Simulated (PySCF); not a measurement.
Gas-phase reaction: 2 Si₂H₅ + 2 F₂ ⇌ 4 SiHF + 3 H₂

Method: PySCF energies plus ideal-gas RRHO corrections (1 bar). † marks an energy on the PBE0/def2-TZVP geometry and frequencies; other levels use their own. MP2 and CCSD(T) freeze the core. 6-31G* has spherical d functions here. Open shells (unrestricted): Si₂H₅ (multiplicity 2); the rest are closed-shell singlets. B3LYP is the form with VWN-RPA correlation. Si₂H₅, SiHF: computed as isolated molecules; such fragments, hydroxides, amides, oligomers or adducts are transient or little studied in the gas. MP2 isn't extrapolated to the basis-set limit. CCSD(T) isn't extrapolated to the basis-set limit.

```csv
level,"ΔH°(298 K), kJ"
B3LYP/6-31G*,…
B3LYP/def2-TZVP†,-1062
BLYP/def2-TZVP†,-1062
CCSD(T)/def2-SVP†,-960
HF/6-31G*,…
MP2/def2-TZVPP†,…
PBE0/def2-TZVP,-950
r2SCAN/def2-TZVP†,-933
ωB97M-V/def2-TZVP†,-1088
ωB97X-V/def2-TZVP†,…
```

Task: Some entries are withheld; supply them.

Result: 
- B3LYP/6-31G*, ΔH°(298 K), kJ: -977
- HF/6-31G*, ΔH°(298 K), kJ: -1023
- MP2/def2-TZVPP†, ΔH°(298 K), kJ: -1088
- ωB97X-V/def2-TZVP†, ΔH°(298 K), kJ: -996
